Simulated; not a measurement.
## What a tighter setting buys: kpoints.mp_grid.grid, BaCd₂P₂ (P1, 5 atoms in the cell)

```
CELL_PARAMETERS angstrom
      4.43720     0.00000     0.00000
     -2.21860     3.84273     0.00000
      0.00000     0.00000     7.61485
ATOMIC_POSITIONS crystal
  Ba 0.99254 0.98472 0.99417
  Cd 0.66740 0.33220 0.37166
  Cd 0.31433 0.69101 0.62915
  P  0.69733 0.33110 0.73942
  P  0.32840 0.66096 0.26561
```

Method: HSE06, default PAW files made with PBE (plane waves).

Base settings: basis.ecutwfc = 30.9 Ry; kpoints.mp_grid.grid = 4 4 2; kpoints.mp_grid.shift = 0.5 0.5 0.5; hamiltonian.xc = hse06; hamiltonian.pseudopotentials = {kind: paw} (the program's default PAW files); scf.occupations.method = gaussian; scf.occupations.width = 0.0007 Ry.

Misses are taken against the tightest run, 6 6 3, which need not be fully converged itself. The energy is the free energy per atom.

Core times come from one kind of shared machine and are given to one figure; runs under 30 s give none.

The starting cell comes from a database of computed structures (which also holds hypothetical and non-ambient phases and stackings), without a prior relaxation at this level. Its atoms were displaced at random from the sites of space group no. 164.

```csv
kpoints.mp_grid.grid,energy less reference (meV/atom),largest difference in the force on any atom (eV/Å),core time / reference (rough)
2 2 1,-24.06,0.385,–
3 3 2,-9.19,0.102,0.1
4 4 2,-2.58,0.022,0.2
6 6 3,0.00,0.000,1
```

Coarsest setting among those run that, with all tighter ones, holds the energy within 20 meV/atom of the reference: 3 3 2, off by 9.2 meV/atom; it needs about 0.1 of the reference's time.

Keys are those of the program.
